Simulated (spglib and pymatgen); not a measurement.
**Yb: one structure**

```cif
data_Yb2
_chemical_formula_sum 'Yb2'
_space_group_name_H-M_alt 'P63/mmc'
_space_group_IT_number 194
_space_group_name_Hall '-P 6c 2c'
_cell_length_a 3.85287
_cell_length_b 3.85287
_cell_length_c 6.37705
_cell_angle_alpha 90.000
_cell_angle_beta 90.000
_cell_angle_gamma 120.000
loop_
_atom_site_label
_atom_site_type_symbol
_atom_site_symmetry_multiplicity
_atom_site_Wyckoff_symbol
_atom_site_fract_x
_atom_site_fract_y
_atom_site_fract_z
_atom_site_occupancy
Yb1 Yb 2 c 0.33333 0.66667 0.25000 1
```

Question: Compute the powder pattern for Cu Kα1 radiation (λ = 1.54056 Å).

Answer: Simulated powder pattern, Cu Kα1, λ = 1.54056 Å (kinematic, ideal powder, no thermal factors, no anomalous dispersion; the 30 strongest lines at most, above 1 %, up to 2θ = 90°):

```
2θ (°)  I/Imax (%)         hkl
------  ----------  ----------
26.69           23  (1 0 -1 0)
27.96           27      (0002)
30.20          100  (1 0 -1 1)
39.04           17  (1 0 -1 2)
47.14           20  (1 1 -2 0)
50.89           24  (1 0 -1 3)
54.99          3.2  (2 0 -2 0)
55.70           25  (1 1 -2 2)
57.01           17  (2 0 -2 1)
57.78          3.7      (0004)
62.81          4.3  (2 0 -2 2)
64.75          3.9  (1 0 -1 4)
71.88          8.7  (2 0 -2 3)
75.29          2.6  (2 1 -3 0)
77.01           14  (2 1 -3 1)
77.68          9.4  (1 1 -2 4)
80.57          6.4  (1 0 -1 5)
82.12          4.1  (2 1 -3 2)
83.87          2.0  (2 0 -2 4)
87.67          3.6  (3 0 -3 0)
```

Structure: Materials Project mp-141, relaxed with DFT. By spglib and pymatgen, symprec 0.01 Å.
